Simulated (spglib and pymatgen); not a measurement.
Space group P-42₁m (No. 113); a = b = 8.4830 Å, c = 5.6448 Å, α = β = γ = 90.00°

```json
[
 {"atom": "Ba", "site": "4e", "symmetry": "..m", "x": "0.1652", "y": "0.3348", "z": "0.4926"},
 {"atom": "Zn", "site": "2a", "symmetry": "-4..", "x": "0.0000", "y": "0.0000", "z": "0.0000"},
 {"atom": "Ge", "site": "4e", "symmetry": "..m", "x": "0.3588", "y": "0.1412", "z": "0.0389"},
 {"atom": "O", "site": "2c", "symmetry": "2.mm", "x": "0.5000", "y": "0.0000", "z": "0.1581"},
 {"atom": "O", "site": "4e", "symmetry": "..m", "x": "0.1390", "y": "0.6390", "z": "0.2695"},
 {"atom": "O", "site": "8f", "symmetry": "1", "x": "0.1839", "y": "0.0796", "z": "0.1872"}
]
```

List the spots of the zero-order Laue zone for the beam along [100].

one of each Friedel pair, out to 0.50 1/Å (kinematic intensities, thin crystal, no double diffraction; above 0.5 % of the strongest):

```json
[
 {"hkl": "001", "g (1/Å)": "0.177", "d (Å)": "5.645", "I (%)": "6.1"},
 {"hkl": "011", "g (1/Å)": "0.213", "d (Å)": "4.699", "I (%)": "1.2"},
 {"hkl": "0 1 -1", "g (1/Å)": "0.213", "d (Å)": "4.699", "I (%)": "1.2"},
 {"hkl": "020", "g (1/Å)": "0.236", "d (Å)": "4.241", "I (%)": "14"},
 {"hkl": "021", "g (1/Å)": "0.295", "d (Å)": "3.391", "I (%)": "39"},
 {"hkl": "0 2 -1", "g (1/Å)": "0.295", "d (Å)": "3.391", "I (%)": "39"},
 {"hkl": "002", "g (1/Å)": "0.354", "d (Å)": "2.822", "I (%)": "100"},
 {"hkl": "012", "g (1/Å)": "0.373", "d (Å)": "2.678", "I (%)": "10"},
 {"hkl": "0 1 -2", "g (1/Å)": "0.373", "d (Å)": "2.678", "I (%)": "10"},
 {"hkl": "031", "g (1/Å)": "0.396", "d (Å)": "2.528", "I (%)": "8.3"},
 {"hkl": "0 3 -1", "g (1/Å)": "0.396", "d (Å)": "2.528", "I (%)": "8.3"},
 {"hkl": "022", "g (1/Å)": "0.426", "d (Å)": "2.350", "I (%)": "4.9"},
 {"hkl": "0 2 -2", "g (1/Å)": "0.426", "d (Å)": "2.350", "I (%)": "4.9"},
 {"hkl": "040", "g (1/Å)": "0.472", "d (Å)": "2.121", "I (%)": "40"},
 {"hkl": "041", "g (1/Å)": "0.504", "d (Å)": "1.985", "I (%)": "3.9"},
 {"hkl": "0 4 -1", "g (1/Å)": "0.504", "d (Å)": "1.985", "I (%)": "3.9"}
]
```

Structure: Materials Project mp-1190949, relaxed with DFT. By spglib and pymatgen, symprec 0.01 Å.
